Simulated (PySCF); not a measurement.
Gas-phase reaction: Al2O2 + 4 AlF3 = 6 AlF2 + 2 O

Method: PySCF energies plus ideal-gas RRHO corrections (1 bar). The comparison is the NASA 1993 polynomial table, which mixes measured and estimated data. After a fit of one offset per element over all species, the range-separated, M06-2X, PBE0/def2-QZVP and CCSD(T)/def2-TZVPP enthalpies, where run, lie to one side of the table for Al2O2 (+36 kJ/mol), AlF2 (+60 kJ/mol): a fault of the table's entry, another state or a shared error of the levels is possible; this was not checked at source. S°(298 K) at PBE0/def2-TZVP differs from the NASA 1993 table for Al2O2 (-11 J/mol/K); whether the harmonic model or the table's entry is off was not settled. † marks an energy on the PBE0/def2-TZVP geometry and frequencies; other levels use their own. CCSD(T) freezes the core. 6-31G* has spherical d functions here. Open shells (unrestricted): AlF2 (multiplicity 2), O (multiplicity 3, electronic degeneracy 9); the rest are closed-shell singlets. Spin-orbit splitting is ignored; it lowers the true energy and changes the entropy of O. B3LYP is the form with VWN-RPA correlation. For this reaction the table lies outside the span of B3LYP, CCSD(T), M06-2X, MP2, PBE0, r2SCAN, ωB97M-V, ωB97X-V in their largest bases here; which side is off was not settled. CCSD(T) isn't extrapolated to the basis-set limit; its ΔH°(298 K) is 1790.3 kJ in def2-SVP and 1855.8 kJ in def2-TZVPP. The harmonic model lacks anharmonicity and excited electronic states, which grow with temperature; levels with a mode under 35 cm⁻¹ are left out. Strong static correlation: Al2O2. The table's entry may be an old estimate for Al2O2, AlF3, AlF2 (not checked at source). Warning, large T1 diagnostic: Al2O2 (CCSD(T)/def2-TZVPP†).

ΔH° and ΔS° at 298 K: table 1563 kJ, 520 J/K; B3LYP/6-31G* 1768 kJ, 535 J/K; B3LYP/def2-TZVP† 1779 kJ, 536 J/K; BLYP/def2-TZVP† 1805 kJ, 536 J/K; CCSD(T)/def2-TZVPP† 1856 kJ, 536 J/K.

Question: With the heat capacities included, give log10 K at 800, 1000, 1200, 1600, 2500 K for each.

Answer: 
```tsv
T (K)	table	B3LYP/6-31G*	B3LYP/def2-TZVP†	BLYP/def2-TZVP†	CCSD(T)/def2-TZVPP†
800	-75.0	-87.6	-88.2	-89.9	-93.2
1000	-54.7	-64.5	-65.1	-66.4	-69.1
1200	-41.2	-49.2	-49.7	-50.8	-53.0
1600	-24.4	-30.2	-30.5	-31.3	-33.0
2500	-6.4	-9.8	-9.9	-10.5	-11.5
```
Ten kJ in ΔG° is worth 0.65 decades in K at 800 K and 0.21 at 2500 K. Holding ΔH° and ΔS° at their 298 K values would give -5.5 (table), -9.0 (B3LYP/6-31G*), -9.2 (B3LYP/def2-TZVP†) at 2500 K.
